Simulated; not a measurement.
# What CaSiSe3 (built on the sites of a database entry of CaSiO3) distorts into

Which phase does CaSiSe3 (built on the sites of a database entry of CaSiO3) fall into along its unstable mode, and how much energy does it gain?

Main program and level: unnamed code; DFT PBEsol, scalar-relativistic, plane waves, PAW.

The structure was built from a prototype and need not be the compound's stable phase.

## 1. The structure

The structure is cubic, space group Pm-3m (No. 221). Conventional cell: a = 4.849 Å, b = 4.849 Å, c = 4.849 Å, α = 90.00°, β = 90.00°, γ = 90.00°. Ca has 12 Se at 3.43 Å nearest. Si has 6 Se at 2.42 Å nearest. Se has 2 Si at 2.42 Å and 4 Ca at 3.43 Å nearest. Farther neighbours and most contacts between anions are not listed.

## 2. Response at finite wavevector

The cell comes from relaxations at this level that are not shown. Stability and thermal properties need the whole zone. Linear response on a 2×2×2 q mesh gives force constants as far as a supercell of that size would.

The input, input.yaml:

```yaml
crystal:
  lattice:
    - [4.8490180453, 0.0, 0.0]
    - [0.0, 4.8490180453, 0.0]
    - [0.0, 0.0, 4.8490180453]
  atoms:
    - { symbol: Ca, position: [0.5, 0.5, 0.5] }
    - { symbol: Si, position: [0.0, 0.0, 0.0] }
    - { symbol: Se, position: [0.0, 0.5, 0.0] }
    - { symbol: Se, position: [0.0, 0.0, 0.5] }
    - { symbol: Se, position: [0.5, 0.0, 0.0] }
kpoints:
  mp_grid: { grid: [8, 8, 8] }
hamiltonian:
  xc: pbesol
scf:
  occupations: { method: methfessel_paxton, width: 0.2 }
output:
  eigenvalues: true
phonons:
  method: dfpt
  qmesh: [2, 2, 2]
  temperatures: { t_max: 1000, t_step: 50 }
  qpath:
    path:
      - [[0.0, 0.0, 0.0], [0.0, 0.5, 0.0], [0.5, 0.5, 0.0], [0.0, 0.0, 0.0], [0.5, 0.5, 0.5], [0.0, 0.5, 0.0]]
      - [[0.5, 0.5, 0.5], [0.5, 0.5, 0.0]]
    npoints: 10
```

Launch:

```sh
> dft run input.yaml --threads 8 --pin off --max-ram 14336MiB --backend cpu --events-out ev --progress --plain --runs-dir out
```

Numbers of over 12 decimals in the logs are rounded to 6 here.

Log:

```text
Engine: dft, x86_64-unknown-linux-gnu
Pseudopotentials: kind: paw
Pseudopotential: Ca, paw, valence charge 10, recommended cutoff 420 eV (normal), Ca.paw
Pseudopotential: Si, paw, valence charge 4, recommended cutoff 420 eV (normal), Si.paw
Pseudopotential: Se, paw, valence charge 16, recommended cutoff 420 eV (normal), Se.paw
Functional definition: PBEsol
  exchange = pbesol_x
  correlation = pbesol_c
Crystal: 5 atoms, lattice volume = 114.015 Å³
Basis set: ecut = 420 eV, 2205 PW (Γ), exchange–correlation on 72×72×72 points (8 copies of the dense FFT grid, shifted against one another)
Bands: 38, of which v1, the nominal top of the filled ones, is band 31 counted from 1 (30 counted from 0)
Symmetry: 48 space group operations
k-points: 35 of 512
Non-local potential: Ca, projectors of the file, l = 0: 3, l = 1: 2, l = 2: 2
Non-local potential: Si, projectors of the file, l = 0: 2, l = 1: 2, l = 2: 2
Non-local potential: Se, projectors of the file, l = 0: 2, l = 1: 2, l = 2: 3, l = 3: 1
PAW form: soft (Blöchl's): semilocal exchange-correlation on the pseudo side does not see the compensation charge
PAW frozen core: Ca, regenerated for the run's functional, and the local potential with it (the file was generated under x = pbe(κ = 0.804, μ = 0.219515), c = pbe(β = 0.066725))
PAW frozen core: Si, regenerated for the run's functional, and the local potential with it (the file was generated under x = pbe(κ = 0.804, μ = 0.219515), c = pbe(β = 0.066725))
PAW frozen core: Se, regenerated for the run's functional, and the local potential with it (the file was generated under x = pbe(κ = 0.804, μ = 0.219515), c = pbe(β = 0.066725))
PAW one-centre angular grid: Ca, 110 points (default); XC on 64 Gauss nodes
PAW one-centre angular grid: Si, 110 points (default); XC on 64 Gauss nodes
PAW one-centre angular grid: Se, 590 points (default); XC on 64 Gauss nodes
Initial density: superposition of atomic densities (neutral atoms: chi_scale 0, normalization atom), corrected by the library's trained network
Initial wavefunctions: pseudopotential atomic-orbital guess
Functional: x = pbesol(κ = 0.804, μ = 0.123457), c = pbesol(β = 0.046)
SCF iter   1: F=—  HF=-18691.012123 eV  |F-HF|=—  |Δ(HF+E_count)|=         —  Δρ=3.93e-3  dr2=2.96e-2  ethr=1.77e-3  ⟨swp⟩=7.5  Hψ=5855  notcnv=0
preconditioner: auto → Kerker (q_TF=auto, 2.465 Å⁻¹)  [metal: Δε(μ)=0.016 eV  Ē_g=8.712 eV  σ=0.200 eV  W_gap=0.07  n_scr=26 (ndim 8)  ℏωp=17.0 eV  f_vac=0.000  D(μ)=2.57/eV (n_scr^D=18)]
SCF iter   2: F=—  HF=-18691.006208 eV  |F-HF|=—  |Δ(HF+E_count)|=   5.92e-3  S|Δr|=    0.00e0  Δρ=2.38e-3  dr2=1.38e-2  ethr=4.78e-5  ⟨swp⟩=2.3  Hψ=2526  notcnv=0
SCF iter   3: F=—  HF=-18691.003637 eV  |F-HF|=—  |Δ(HF+E_count)|=   2.57e-3  S|Δr|=    0.00e0  Δρ=8.25e-4  dr2=2.48e-3  ethr=2.23e-5  ⟨swp⟩=2.0  Hψ=1473  notcnv=0
SCF iter   4: F=—  HF=-18691.003108 eV  |F-HF|=—  |Δ(HF+E_count)|=   5.28e-4  S|Δr|=    0.00e0  Δρ=2.66e-4  dr2=1.91e-4  ethr=3.99e-6  ⟨swp⟩=2.0  Hψ=1678  notcnv=0
SCF iter   5: F=—  HF=-18691.003078 eV  |F-HF|=—  |Δ(HF+E_count)|=   3.07e-5  S|Δr|=    0.00e0  Δρ=9.33e-5  dr2=2.57e-5  ethr=3.09e-7  ⟨swp⟩=2.3  Hψ=2299  notcnv=0
SCF iter   6: F=—  HF=-18691.003075 eV  |F-HF|=—  |Δ(HF+E_count)|=   2.93e-6  S|Δr|=    0.00e0  Δρ=4.35e-5  dr2=2.55e-6  ethr=4.14e-8  ⟨swp⟩=2.0  Hψ=2354  notcnv=0
SCF iter   7: F=—  HF=-18691.003072 eV  |F-HF|=—  |Δ(HF+E_count)|=   2.42e-6  S|Δr|=    0.00e0  Δρ=8.77e-6  dr2=1.21e-7  ethr=4.12e-9  ⟨swp⟩=2.0  Hψ=2393  notcnv=0
SCF iter   8: F=—  HF=-18691.003072 eV  |F-HF|=—  |Δ(HF+E_count)|=   2.56e-9  S|Δr|=    0.00e0  Δρ=2.07e-6  dr2=6.34e-9  ethr=1.95e-10  ⟨swp⟩=2.9  Hψ=2312  notcnv=0
SCF iter   9: F=—  HF=-18691.003072 eV  |F-HF|=—  |Δ(HF+E_count)|=  8.48e-10  S|Δr|=    0.00e0  Δρ=3.67e-7  dr2=2.25e-10  ethr=1.02e-11  ⟨swp⟩=2.3  Hψ=2382  notcnv=0
SCF iter  10: F=—  HF=-18691.003072 eV  |F-HF|=—  |Δ(HF+E_count)|=  7.28e-12  S|Δr|=    0.00e0  Δρ=9.68e-8  dr2=1.43e-11  ethr=1.00e-12  ⟨swp⟩=2.0  Hψ=1599  notcnv=0
SCF iter  11: F=-18691.003072 eV  HF=-18691.003072 eV  |F-HF|=0.00e0  |Δ(HF+E_count)|=  3.64e-12  S|Δr|=    0.00e0  Δρ=2.95e-8  dr2=1.33e-12  ethr=1.00e-12  ⟨swp⟩=9.6  Hψ=5710  notcnv=0
SCF 1 converged in 11 iterations: F = -18691.003072 eV  dr2 = 1.33e-12
  greatest PAW one-centre occupation: 1.000 electrons in one spin orbital (limit 2), on the Se atom at site 4 (counted from 0), in its partial waves of l = 2
Initial density: read from a saved state, or passed on in memory by an earlier SCF of this step, an earlier step, the calling program or the single point that the run made first
iter 1 solved again at ethr=2.56e-7 eV; its pass at ethr=3.10e-3 eV (dr2=1.59e-4 eV) is discarded
SCF iter   1: F=—  HF=-18691.003073 eV  |F-HF|=—  |Δ(HF+E_count)|=         —  Δρ=5.77e-7  dr2=3.01e-10  ethr=2.56e-7  ⟨swp⟩=3.0  Hψ=8886  notcnv=0
eigensolver tolerance schedule: the retry pair's looser diagonalisation over-reported the residual by 528915.83 of it (diagonalisation noise at an unbounded share of the residual, at the tolerance the schedule requests for it); recorded, not acted on — ethr = c·dr2/N_el stays at c = 1.0e-1
preconditioner: auto → Kerker (q_TF=auto, 2.465 Å⁻¹)  [metal: Δε(μ)=0.016 eV  Ē_g=8.801 eV  σ=0.200 eV  W_gap=0.07  n_scr=26 (ndim 8)  ℏωp=17.0 eV  f_vac=0.000  D(μ)=2.60/eV (n_scr^D=18)]
SCF iter   2: F=—  HF=-18691.003072 eV  |F-HF|=—  |Δ(HF+E_count)|=   5.42e-7  S|Δr|=    0.00e0  Δρ=3.04e-7  dr2=1.00e-10  ethr=1.00e-12  ⟨swp⟩=3.9  Hψ=3656  notcnv=0
SCF iter   3: F=—  HF=-18691.003072 eV  |F-HF|=—  |Δ(HF+E_count)|=  5.09e-11  S|Δr|=    0.00e0  Δρ=1.91e-7  dr2=3.50e-11  ethr=1.00e-12  ⟨swp⟩=1.0  Hψ=1330  notcnv=0
SCF iter   4: F=—  HF=-18691.003072 eV  |F-HF|=—  |Δ(HF+E_count)|=  1.09e-11  S|Δr|=    0.00e0  Δρ=1.18e-7  dr2=1.31e-11  ethr=1.00e-12  ⟨swp⟩=1.0  Hψ=1330  notcnv=0
SCF iter   5: F=-18691.003072 eV  HF=-18691.003072 eV  |F-HF|=3.64e-12  |Δ(HF+E_count)|=  3.64e-12  S|Δr|=    0.00e0  Δρ=3.80e-8  dr2=1.23e-12  ethr=1.00e-12  ⟨swp⟩=3.5  Hψ=3205  notcnv=0
SCF 2 converged in 5 iterations: F = -18691.003072 eV  dr2 = 1.23e-12
phonons: the bands overlap, so this run is a metal and interpolates without the dipole-dipole term. If the crystal is really an insulator or semiconductor, its LO-TO splitting is missing
NSCF: frozen V_eff on 35 k-points
NSCF: frozen V_eff on 125 k-points
DFPT response loops at q = (0, 0, 0) (fractional): preconditioner auto → Kerker (q_TF=auto, 2.465 Å⁻¹) (partly filled bands, converged f_vac=0.000); β = 1.00, the filter's whole step (`scf.mixing.beta` (0.50) is not read by the response loops under this deck's `scf.mixing.preconditioner`; to damp them name `kerker` or `kerker_dos`, under which they read `scf.mixing.beta`, and type it under 1.00, their step now; both keys bind the ground state too); Broyden in place of MSR1
NSCF: frozen V_eff on 250 k-points
DFPT response loops at q = (0, 0, -0.5) (fractional): mixed as the last ones told, above
NSCF: frozen V_eff on 250 k-points
DFPT response loops at q = (0, -0.5, -0.5) (fractional): mixed as the last ones told, above
NSCF: frozen V_eff on 250 k-points
DFPT response loops at q = (-0.5, -0.5, -0.5) (fractional): mixed as the last ones told, above
SCF converged after 11 iterations
Stability not checked: this state was not tested for a lower state beside it, because cold or Methfessel-Paxton smearing, or corrected tetrahedra, fill the levels in a way that the test cannot read (fill_not_monotonic; see scf.lower_state_search)
Free energy (F): -18691.003072 eV
Harris-Foulkes:  -18691.003072 eV  (|F-HF|=0.00e0)
Internal energy: -18690.999543 eV  (E = F + TS)
E sigma→0 (E₀):  -18691.002190 eV
Entropy (-TS):   -0.003530 eV (-0.706 meV/atom)
Fermi energy:    8.565692 eV
--- Per-component energies (eV) ---
  E_band       = -1244.865439
  E_kinetic    = 676.125641
  E_local      = -8109.968817  (includes V_loc(G=0)·N_el)
  E_nonlocal   = -1689.052670
  E_hartree    = 3902.492640
  E_xc         = -502.634348
  E_vxc        = -514.194431  (∫ρ·V_xc dr)
  E_paw        = -6938.188537  (= ΣΔE_a)
  E_vpaw       = 587.241412  (= ΣTr[D̂ρ^β])
  E_aug_tail   = -0.001829  (compensation charges beyond the density's cutoff)
  E_ewald      = -6032.947329
  E_core_change = 3.175706  (= ΣΔE_core)
  E_smearing   = -0.003530  (= −TS)
  E_closure    = -0.000000  (closes the sum)
  Σ components = -18691.003072   (vs F -18691.003072, Δ=0.00e0)
--- Band table (eV; the first three rows and the last of 35) ---
  k-point 0: bands = [... 27 lower, 7.4456, 7.4456, 7.7353, 7.7353, 7.7353, 10.8391, 10.8762, 10.8762, ... 3 higher]
  k-point 1: bands = [... 27 lower, 7.2634, 7.2634, 7.4888, 7.6489, 7.6489, 10.9807, 11.1837, 11.1978, ... 3 higher]
  k-point 2: bands = [... 27 lower, 6.8029, 6.8710, 7.3583, 7.5497, 7.5497, 11.2678, 11.3522, 11.8469, ... 3 higher]
  k-point 34: bands = [... 27 lower, 7.0651, 9.1676, 9.1676, 9.1676, 10.2858, 10.3481, 10.3481, 10.3481, ... 3 higher]
--- Phonons (Γ-DFPT): 4 representative perturbations + reference (Σ response iterations 12) ---
  ASR residual: 9.367e-6 → 0.000e0 eV/Å²; symmetrization residual: 3.966e-6 eV/Å²
  ASR residual per site (eV/Å²): 1.25e-6 9.37e-6 5.81e-6 5.81e-6 5.81e-6
  Γ frequencies (cm⁻¹): -102.53 -102.53 -102.53 -42.18 -42.18 -42.18 -38.98 -38.98 -38.98 0.00 0.00 0.00 226.49 226.49 226.49
--- Phonons (arbitrary-q DFPT): 4 irreducible q on the 2×2×2 mesh ---
  q = [0.0000, 0.0000, 0.0000] (star 1, of the zone-centre solve; hermiticity 9.45e-7, symmetrization 6.00e-12): -102.53 -102.53 -102.53 -42.18 -42.18 -42.18 -38.98 -38.98 -38.98 -0.00 -0.00 0.00 226.49 226.49 226.49
  q = [0.0000, 0.0000, -0.5000] (star 3, 9 solved perturbations in 975 linear systems a pass and spin channel, the states on 125 of 512 k-point pairs; hermiticity 6.27e-7, symmetrization 7.75e-12): -98.69 -84.73 -72.50 -72.50 -68.13 -68.13 -20.72 -20.72 46.86 46.86 48.35 190.71 222.60 222.60 282.66
  q = [0.0000, -0.5000, -0.5000] (star 3, 9 solved perturbations in 975 linear systems a pass and spin channel, the states on 125 of 512 k-point pairs; hermiticity 8.14e-7, symmetrization 1.00e-12): -103.27 -103.27 -93.62 -59.79 -59.79 -21.76 40.43 40.43 71.17 75.03 171.22 194.82 214.55 306.44 306.44
  q = [-0.5000, -0.5000, -0.5000] (star 1, 4 solved perturbations in 350 linear systems a pass and spin channel, the states on 125 of 512 k-point pairs; hermiticity 1.81e-7, symmetrization 6.96e-12): -100.50 -100.50 -100.50 -69.14 -69.14 -69.14 69.69 69.69 69.69 166.74 166.74 210.38 324.75 324.75 324.75
  sum rule: each row above includes the acoustic sum rule's correction from the zone centre's row sums; it moved no ω² by more than (0.30 cm⁻¹)²
  mesh force constants: q→R imaginary residual 3.71e-18; ASR residual 9.367e-6 → 0.000e0 eV/Å²; symmetrization residual 1.243e-14 eV/Å²
  interpolated dispersion: 62 rows × 15 modes
  density of states and harmonic sums: on the 14×14×14 q-mesh, interpolated from the force constants of a 2×2×2 supercell (no non-analytic term)
  largest difference from the sums on the solved wave vectors: F 1.91e-1 eV, S 2.65e-4 and C_V 7.42e-5 eV/K
  zero-point energy: 0.079977 eV/cell   skipped modes (ω ≤ 0): 812, of them read as no rigid motion or as one in doubt: 809 (6.639e0 modes/cell left out, lowest -103.27 cm⁻¹)   left out of the sums: 4.43e-1 of the cell's modes: C_V's classical limit lies that fraction below 3 k_B per atom; for a crystal, a wire or a layer, F and S can be off by more, and a phonons.interpolated_qmesh denser along its periods is the remedy for the sampling
```

The job ended after 85 s (8 threads of Intel Xeon 6975P-C (Granite Rapids), shared host; peak memory 1.8 GiB; 10 min of CPU time).

This step gave:

```
volume per atom                                         : 22.80 Å³
gap on the k-mesh                                       : 0 eV
sum-rule residual before enforcement                    : 9.37e-6 eV/Å²
lowest frequency on the path                            : -103.3 cm⁻¹
point group                                             : m-3m
highest frequency on the path or at a solved wavevector : 324.8 cm⁻¹
highest optical mode at the zone centre (no LO-TO term) : 226.5 cm⁻¹
lowest optical zone-centre mode                         : -102.5 cm⁻¹
lowest mode on the q mesh (acoustic modes at Γ apart)   : -103.3 cm⁻¹
```

Frequencies (cm⁻¹) solved at each irreducible wavevector; negative means imaginary. Frequencies by wavevector, by row:

```tsv
q in reciprocal lattice units	star	mode 1	mode 2	mode 3	mode 4	mode 13	mode 14	mode 15
0 0 0	1	-102.5	-102.5	-102.5	-42.2	226.5	226.5	226.5
0 0 -0.5	3	-98.7	-84.7	-72.5	-72.5	222.6	222.6	282.7
0 -0.5 -0.5	3	-103.3	-103.3	-93.6	-59.8	214.6	306.4	306.4
-0.5 -0.5 -0.5	1	-100.5	-100.5	-100.5	-69.1	324.8	324.8	324.8
```

Interpolated from a 2×2×2 q mesh. The phonon branches at the labelled points (cm⁻¹):

```tsv
point	branch 1	branch 2	branch 3	branch 4	branch 12	branch 13	branch 14	branch 15
Γ	-102	-102	-102	-42	0	226	226	226
halfway	-92	-92	-82	-76	144	224	224	246
X	-99	-85	-72	-72	191	223	223	283
halfway	-100	-96	-85	-67	189	219	254	295
M	-103	-103	-94	-60	195	214	306	306
halfway	-94	-83	-82	-78	156	222	249	251
Γ	-102	-102	-102	-42	0	226	226	226
halfway	-91	-91	-88	-64	169	252	252	256
R	-100	-100	-100	-69	210	325	325	325
halfway	-99	-97	-88	-70	191	255	258	305
X	-99	-85	-72	-72	191	223	223	283
jump to R	-100	-100	-100	-69	210	325	325	325
halfway	-100	-100	-97	-66	201	260	316	316
M	-103	-103	-94	-60	195	214	306	306
```

Symmetry leaves 4 wavevectors to solve. The lowest mode among them, the acoustic zeros apart, lies at q = (0, -0.5, -0.5) and is imaginary, 103.3i cm⁻¹, so the energy falls along it.

## 3. The mode frozen in, largest atomic shift 0 Å

The mode followed lies at Γ with frequency 102.5i cm⁻¹ and is 3-fold degenerate, one of the unstable modes though not the softest. At small amplitude the distorted cell has space group no. 38 by a symmetry search on the positions. The undistorted cell that holds it gives the zero of energy on the same k mesh.

input.yaml, the sections that differ from step 2:

```yaml
output:
  forces: true
  stress: true
  eigenvalues: true
# crystal, kpoints, hamiltonian, scf: as in step 2
# phonons: removed
```

Log:

```text
[...]
Crystal: 5 atoms, lattice volume = 114.015 Å³
Basis set: ecut = 420 eV, 2205 PW (Γ), exchange–correlation on 72×72×72 points (8 copies of the dense FFT grid, shifted against one another)
Bands: 38, of which v1, the nominal top of the filled ones, is band 31 counted from 1 (30 counted from 0)
Symmetry: 48 space group operations
[...]
k-points: 35 of 512
[...]
k-point 0: bands = [... 27 lower, 7.4456, 7.4456, 7.7353, 7.7353, 7.7353, 10.8391, 10.8761, 10.8761, ... 3 higher]
  k-point 1: bands = [... 27 lower, 7.2634, 7.2634, 7.4888, 7.6489, 7.6489, 10.9807, 11.1837, 11.1978, ... 3 higher]
  k-point 2: bands = [... 27 lower, 6.8029, 6.8710, 7.3583, 7.5497, 7.5497, 11.2678, 11.3521, 11.8468, ... 3 higher]
  k-point 34: bands = [... 27 lower, 7.0651, 9.1676, 9.1676, 9.1676, 10.2857, 10.3481, 10.3481, 10.3481, ... 3 higher]
[key lines of the parts left out:]
SCF converged after 8 iterations
Free energy (F): -18691.003072 eV
Fermi energy:    8.565694 eV
P = ⅓ Tr σ = 0.0025 GPa (0.025 kbar)
```

Wall time 0.77 s (8 threads); peak memory 0.64 GiB.

Numbers from this step:

```
pressure                         : 0.002489 GPa
energy from the undistorted cell : 0 meV/atom
```

The run ends at a pressure of 0.00 GPa.

## 4. The mode frozen in, largest atomic shift 0.45 Å

The atoms are moved along the unstable eigenvector, the largest shift by 0.45 Å, with the cell fixed.

input.yaml, the sections that differ from step 3:

```yaml
crystal:
  lattice:
    - [4.8490180453, 0.0, 0.0]
    - [0.0, 4.8490180453, 0.0]
    - [0.0, 0.0, 4.8490180453]
  atoms:
    - { symbol: Ca, position: [0.5, 0.4597927347, 0.4597927347] }
    - { symbol: Si, position: [0.0, -0.0656211317, -0.0656211317] }
    - { symbol: Se, position: [0.0, 0.4853096685, 0.0292164619] }
    - { symbol: Se, position: [0.0, 0.0292164619, 0.4853096685] }
    - { symbol: Se, position: [0.5, 0.0292164619, 0.0292164619] }
# kpoints, hamiltonian, scf, output: as in step 3
```

Log:

```text
[...]
Crystal: 5 atoms, lattice volume = 114.015 Å³
Basis set: ecut = 420 eV, 2205 PW (Γ), exchange–correlation on 72×72×72 points (8 copies of the dense FFT grid, shifted against one another)
Bands: 38, of which v1, the nominal top of the filled ones, is band 31 counted from 1 (30 counted from 0)
Symmetry: 4 space group operations
[...]
k-points: 105 of 512 (time reversal used)
[...]
k-point 0: bands = [... 27 lower, 7.2589, 7.3138, 7.6444, 7.8901, 7.8993, 10.6925, 10.7791, 10.9158, ... 3 higher]
  k-point 1: bands = [... 27 lower, 7.0501, 7.0921, 7.5276, 7.7787, 7.7828, 10.9442, 11.0026, 11.1203, ... 3 higher]
  k-point 2: bands = [... 27 lower, 6.6563, 6.6932, 7.4820, 7.6358, 7.7297, 11.2366, 11.2731, 11.9677, ... 3 higher]
  k-point 104: bands = [... 27 lower, 7.3616, 8.8309, 9.0024, 9.1887, 10.0890, 10.8490, 10.9237, 11.3841, ... 3 higher]
[key lines of the parts left out:]
SCF converged after 8 iterations
Free energy (F): -18691.105817 eV
Fermi energy:    8.568635 eV
P = ⅓ Tr σ = 1.9051 GPa (19.051 kbar)
```

It took 2.9 s on 8 threads; peak memory 0.75 GiB; 21 s of CPU time.

Numbers from this step:

```yaml
pressure: 1.905 GPa
energy_from_the_undistorted_cell: -20.37 meV/atom
```

The energy, extrapolated to zero smearing, is -20.37 meV/atom against the undistorted cell.

The run ends at a pressure of 1.91 GPa, with forces up to 0.58 eV/Å.

## 5. Energy along the mode, all amplitudes (two of the runs are shown above)

An imaginary frequency means negative curvature, so the energy should fall and then rise again as anharmonic terms take over.

Numbers from this step:

* depth at the lowest point sampled: 20.37 meV/atom
* largest atomic shift at that point: 0.45 Å

Table of energy from the parent by largest atomic shift:

```tsv
largest atomic shift (Å)	energy from the parent (meV/atom)
0.000	0
0.040	-0.479
0.080	-1.88
0.140	-5.49
0.220	-12.1
0.320	-20.3
0.450	-20.4
0.600	11.3
```

Displacement at unit largest shift by atom:

```tsv
atom	x (Å)	y (Å)	z (Å)	size
Ca1	0.000	-0.433	-0.433	0.612
Si2	0.000	-0.707	-0.707	1.000
Se3	0.000	-0.158	0.315	0.352
Se4	0.000	0.315	-0.158	0.352
Se5	0.000	0.315	0.315	0.445
```

The lowest of the steps tried is at 0.45 Å, 20.4 meV/atom below the parent; the bottom of the well need not coincide with a step.

(Continued in part 2 of 3.)

[Logs are printed without paths, hosts, clocks, repeated set-up lines and the standing remarks that a program may print on its own settings, such as how far it seeks lower states.]

[Hosts, paths, dates, database ids (printed as entryN), source tags and the programs' standing remarks are cut or masked in the printed files.]
